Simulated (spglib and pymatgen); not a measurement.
**Ba in Cmcm**

Space group Cmcm (No. 63); a = 4.409 Å, b = 7.998 Å, c = 7.431 Å, α = 90.00°, β = 90.00°, γ = 90.00°

```json
[
 {"atom": "Ba", "site": "4c", "symmetry": "m2m", "x": "0.0000", "y": "0.6496", "z": "0.2500"}
]
```

Question: Decompose the zone-centre vibrations into irreducible representations and say which are IR or Raman active.

Answer: Point group mmm, 2 atoms in the primitive cell, 6 modes. Γ = Ag + B1g + B3g + B1u + B2u + B3u. Acoustic: B1u + B2u + B3u. IR active: none. Raman active: Ag + B1g + B3g. Silent: none. (Labels as in phonopy's character tables, standard setting.)

Question: Can this crystal be polar, piezoelectric or chiral, and how many independent tensor components has it?

Answer: 
* **Point group**: mmm
* **Centre of inversion**: yes
* **Chiral (Sohncke) group**: no
* **Spontaneous polarisation**: forbidden
* **Dielectric tensor**: 3 independent; non-zero ε11, ε22, ε33
* **Piezoelectric tensor**: all zero
* **Elastic tensor**: 9 independent; non-zero C11, C12, C13, C22, C23, C33, C44, C55, C66

(Cartesian frame: a along x, b in the xy plane; Voigt indices.)

The structure is the DFT-relaxed one (GGA, GGA+U or r2SCAN) of Materials Project entry mp-1058581. By spglib and pymatgen, symprec 0.01 Å.
